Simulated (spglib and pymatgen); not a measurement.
A powder of Er₂CdS₄ is cubic.

Simulated powder pattern, Fe Kα, λ = 1.93735 Å (kinematic, ideal powder, no thermal factors, no anomalous dispersion; the 18 strongest lines at most, above 1 %, up to 2θ = 90°):

| 2θ (°) | I/Imax (%) |
|---|---|
| 17.30 | 23 |
| 28.44 | 17 |
| 33.48 | 100 |
| 35.02 | 19 |
| 40.66 | 31 |
| 44.49 | 4.0 |
| 50.36 | 7.1 |
| 53.65 | 42 |
| 58.85 | 58 |
| 61.84 | 6.0 |
| 66.64 | 3.0 |
| 69.43 | 14 |
| 70.35 | 11 |
| 73.99 | 7.4 |
| 76.67 | 3.6 |
| 81.07 | 3.9 |
| 83.69 | 24 |
| 88.02 | 10 |

Task: Assign Miller indices and find the cell.

Result: With 1/d² = (h² + k² + l²)/a², the values of sin²θ stand in the ratios 3 : 8 : 11 : 12 : 16 : 19 : 24 : 27 : 32 : 35 : 40 : 43 : 44 : 48 : 51 : 56 : 59 : 64. Centring F, a = b = c = 11.153 Å, α = β = γ = 90.00°. Lines: 17.30° (111), 28.44° (220), 33.48° (311), 35.02° (222), 40.66° (400), 44.49° (331), 50.36° (422), 53.65° (511)+(333), 58.85° (440), 61.84° (531), 66.64° (620), 69.43° (533), 70.35° (622), 73.99° (444), 76.67° (551)+(711), 81.07° (642), 83.69° (731)+(553), 88.02° (800). The structure behind the pattern has space group Fd-3m, origin choice 1 (No. 227); the lines alone need not fix it.

Structure: Materials Project mp-3041, relaxed with DFT. Worked out with spglib and pymatgen to 0.01 Å.
